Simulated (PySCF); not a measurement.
Delta-SCF ions had no search for a lower state. Excitations are Tamm–Dancoff values on a coarser integration grid. The basis has no diffuse functions, so Rydberg states are missing or too high.

Z-matrix (Å, degrees):
```
C
C 1 1.3559
H 2 1.0831 1 121.12
H 2 1.0885 3 116.87 1 178.57
C 1 1.4527 2 119.66 3 -177.22
C 5 1.3470 1 128.66 2 175.46
N 6 1.3666 5 128.93 1 -0.89
H 7 1.0037 6 117.08 5 163.39
H 7 1.0056 8 114.79 6 144.64
H 6 1.0858 5 117.56 1 -177.18
H 5 1.0858 6 115.09 10 -0.75
B 1 1.5388 2 111.75 3 11.11
H 12 1.1960 1 119.06 2 -21.99
H 12 1.2013 13 117.00 3 -160.23
```
Charge 0, spin multiplicity 1.

What vertical ionisation energy (Delta-SCF), HOMO–LUMO gap and brightest of the four lowest singlets (TDA) does PBE0-D4/def2-TZVP run with PySCF give?


| Property | Value |
|---|---|
| vertical ionisation energy (Delta-SCF) | 7.60 eV |
| HOMO–LUMO gap | 3.93 eV |
| brightest of the four lowest singlets (TDA) | 5.23 eV |
